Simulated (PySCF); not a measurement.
Gas-phase reaction: 5 CH3F + C2HF = 3 CH2F2 + 2 C2H5

Computed with PySCF (xtb for GFN2) and rigid-rotor harmonic-oscillator thermochemistry at 1 bar. Table values come from the NASA 1993 polynomials. After a fit of one offset per element over all species, the range-separated, M06-2X, PBE0/def2-QZVP and CCSD(T)/def2-TZVPP enthalpies, where run, lie to one side of the table for C2HF (-20 kJ/mol): a fault of the table's entry, another state or a shared error of the levels is possible; this was not checked at source. S°(298 K) at PBE0/def2-TZVP differs from the NASA 1993 table for C2H5 (+9 J/mol/K); whether the harmonic model or the table's entry is off was not settled. † marks an energy on the PBE0/def2-TZVP geometry and frequencies; other levels use their own. CCSD(T) freezes the core. Open shells (unrestricted): C2H5 (multiplicity 2); the rest are closed-shell singlets. GFN2 has no spin-polarisation term. CCSD(T) isn't extrapolated to the basis-set limit; its ΔH°(298 K) is -72.5 kJ in def2-SVP and -50.2 kJ in def2-TZVPP. The harmonic model lacks anharmonicity and excited electronic states, which grow with temperature; levels with a mode under 35 cm⁻¹ are left out. Internal rotation in C2H5 is treated as a harmonic vibration of one conformer, which makes the entropy rough. The table's entry may be an old estimate for CH3F, C2HF, CH2F2, C2H5 (not checked at source).

log10 K (1 bar standard state):

| T (K) | table | BLYP/def2-TZVP† | CCSD(T)/def2-SVP† | CCSD(T)/def2-TZVPP† | GFN2-xTB |
|---|---|---|---|---|---|
| 500 | 0.2 | -2.5 | 2.9 | 0.6 | -23.7 |
| 600 | -0.8 | -2.8 | 1.7 | -0.3 | -20.5 |
| 800 | -2.1 | -3.2 | 0.2 | -1.3 | -16.4 |
| 1000 | -2.8 | -3.4 | -0.7 | -1.8 | -13.9 |
| 1800 | -4.1 | -3.5 | -2.0 | -2.7 | -9.3 |
Ten kJ in ΔG° is worth 1.04 decades in K at 500 K and 0.29 at 1800 K.
